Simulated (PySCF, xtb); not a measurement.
H5NbO5, SMILES [OH][Nb]([OH])([OH])([OH])[OH], multiplicity 1.

GFN2-xTB run with xtb at its own geometry gives an orbital gap of 4.99 eV and a dipole moment of 1.17 D.

Geometry: B3LYP-D3(BJ)/def2-SVP. The spin state was assumed, not searched. The def2 effective core potentials stand for the cores of Nb; spin–orbit coupling is left out. The values are those of a single conformer.

Task: What does CAM-B3LYP/def2-TZVP in PySCF give? (Estimate from the structure and the level; the computed values follow.)

Result: gap 9.51 eV (levels -10.06 and -0.55 eV), dipole 1.38 D.
